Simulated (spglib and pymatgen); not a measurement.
SmH$_{3}$ structure problem

```yaml
crystal:
  lattice:
    - [6.53938, 0.00000, 0.00000]
    - [-3.26969, 5.66327, 0.00000]
    - [0.00000, 0.00000, 6.80578]
  atoms:
    - { symbol: Sm, position: [0.66307, 0.00000, 0.75000] }
    - { symbol: Sm, position: [0.33693, 0.00000, 0.25000] }
    - { symbol: Sm, position: [0.00000, 0.66307, 0.75000] }
    - { symbol: Sm, position: [0.00000, 0.33693, 0.25000] }
    - { symbol: Sm, position: [0.33693, 0.33693, 0.75000] }
    - { symbol: Sm, position: [0.66307, 0.66307, 0.25000] }
    - { symbol: H, position: [0.32083, 0.97040, 0.90837] }
    - { symbol: H, position: [0.67917, 0.02960, 0.09163] }
    - { symbol: H, position: [0.02960, 0.35043, 0.90837] }
    - { symbol: H, position: [0.97040, 0.64957, 0.09163] }
    - { symbol: H, position: [0.64957, 0.67917, 0.90837] }
    - { symbol: H, position: [0.35043, 0.32083, 0.09163] }
    - { symbol: H, position: [0.97040, 0.32083, 0.59163] }
    - { symbol: H, position: [0.02960, 0.67917, 0.40837] }
    - { symbol: H, position: [0.35043, 0.02960, 0.59163] }
    - { symbol: H, position: [0.64957, 0.97040, 0.40837] }
    - { symbol: H, position: [0.67917, 0.64957, 0.59163] }
    - { symbol: H, position: [0.32083, 0.35043, 0.40837] }
    - { symbol: H, position: [0.00000, 0.00000, 0.75000] }
    - { symbol: H, position: [0.00000, 0.00000, 0.25000] }
    - { symbol: H, position: [0.66667, 0.33333, 0.81536] }
    - { symbol: H, position: [0.33333, 0.66667, 0.18464] }
    - { symbol: H, position: [0.33333, 0.66667, 0.68464] }
    - { symbol: H, position: [0.66667, 0.33333, 0.31536] }
```

### Question
Give the reciprocal lattice vectors (with 2π) and the volume of the Brillouin zone.

### Answer
rows in 1/Å:
```
0.9608  0.5547  0.0000
0.0000  1.1095  0.0000
0.0000  0.0000  0.9232
```

Zone volume 0.9841 Å⁻³.

### Question
Reduce the Γ-centred 6×6×5 Monkhorst–Pack mesh by symmetry and time reversal: how many points are left?

### Answer
27 of 180.

The structure is the DFT-relaxed one (GGA, GGA+U or r2SCAN) of Materials Project entry mp-1192065. Analysis: spglib and pymatgen, 0.01 Å.
